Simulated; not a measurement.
Input and output of a self-consistent single point for CsI (P4mm, 2 atoms in the cell) (unnamed code).

Level of theory: PBEsol, default PAW files made with PBE (plane waves; the unnamed code).

The change in words: 1 x 1 x 1 supercell, one I atom moved by 0.02 angstrom along z. Reference geometry:
```xyz
2
Lattice="4.5563 0.0000 0.0000 0.0000 4.5563 0.0000 0.0000 0.0000 4.5563" Properties=species:S:1:pos:R:3 pbc="T T T"
Cs     0.0000     0.0000     0.0000
I      2.2781     2.2781     2.2781
```

Reference input (self-consistent single point, DFT, PBEsol, plane waves, default PAW files made with PBE): basis.ecutwfc = 420 eV; kpoints.mp_grid.grid = 6 6 6; hamiltonian.xc = pbesol; hamiltonian.pseudopotentials = {kind: paw} (the program's default PAW files); scf.occupations.method = fermi_dirac; scf.occupations.width = 0.01 eV. This run's input differs from it in these lines:

Input for the unnamed code:
```diff
@@ -8,3 +8,3 @@
     - { symbol: Cs, position: [0.000000, 0.000000, 0.000000] }
-    - { symbol: I, position: [0.500000, 0.500000, 0.500000] }
+    - { symbol: I, position: [0.500000, 0.500000, 0.504390] }
 basis:
```

The program printed (abridged):

```
SCF iter   1: F=—  HF=-13021.168345 eV  |F-HF|=—  |Δ(HF+E_count)|=         —  Δρ=1.65e-3  dr2=3.31e-3  ethr=1.77e-3  ⟨swp⟩=9.4  Hψ=4140  notcnv=0
all-band conjugate gradients solve this SCF's bands
preconditioner: auto → Resta (q_TF=auto, 2.200 Å⁻¹)
SCF iter   2: F=—  HF=-13021.168464 eV  |F-HF|=—  |Δ(HF+E_count)|=   1.18e-4  Δρ=8.54e-4  dr2=7.29e-4  ethr=1.27e-5  ⟨swp⟩=3.5  Hψ=1715  notcnv=0
   [... lines left out ...]
SCF iter   4: F=—  HF=-13021.168979 eV  |F-HF|=—  |Δ(HF+E_count)|=   7.29e-5  Δρ=3.33e-5  dr2=9.57e-7  ethr=2.55e-7  ⟨swp⟩=2.0  Hψ=1113  notcnv=0
iter 5 did not close the SCF: its close was put off for the readings that it lacked (scf_convergence_deferred on its scf_iter line)
SCF iter   5: F=-13021.168980 eV  HF=-13021.168980 eV  |F-HF|=6.61e-8  |Δ(HF+E_count)|=   1.56e-6  Δρ=4.88e-6  dr2=2.39e-8  ethr=3.68e-9  ⟨swp⟩=2.3  Hψ=1066  notcnv=0
SCF iter   6: F=-13021.168980 eV  HF=-13021.168980 eV  |F-HF|=1.65e-9  |Δ(HF+E_count)|=   7.25e-8  Δρ=7.67e-7  dr2=6.62e-10  ethr=9.19e-11  ⟨swp⟩=4.0  Hψ=3071  notcnv=0
SCF 1 converged in 6 iterations: F = -13021.168980 eV  dr2 = 6.62e-10
Free energy (F): -13021.168980 eV
Internal energy: -13021.168980 eV  (E = F + TS)
E sigma→0 (E₀):  -13021.168980 eV
Fermi energy:    5.799723 eV
--- Forces (eV/Å), atoms counted from 1 ---
  atom   1  Cs    -0.00000000     0.00000000     0.01319901
  atom   2  I      0.00000000     0.00000000    -0.01320249
--- Stress (GPa, compression-positive) ---
       -0.380981       0.000000       0.000000
        0.000000      -0.380981       0.000000
        0.000000       0.000000      -0.381496
  P = ⅓ Tr σ = -0.3812 GPa (-3.812 kbar)
  The stress holds the Pulay correction. Without it, at fixed plane waves, as pw.x and ABINIT print it: P = -0.3900 GPa
```

The run converged in 6 iterations. Against the reference run the free energy hardly moves (within 1 meV/atom), the pressure stays at -0.38 GPa, the largest force goes from 0.000 to 0.013 eV/Å and the gap on the mesh moves little (3.737 to 3.738 eV).

The starting cell has typed, rounded lattice constants, without a prior relaxation at this level. Its lattice was rescaled by up to half a per cent. For this run, on top of that: 1 x 1 x 1 supercell, one I atom moved by 0.02 angstrom along z. Spin-orbit coupling is off. The unnamed code's pressure includes its estimate of the finite-basis (Pulay) stress.
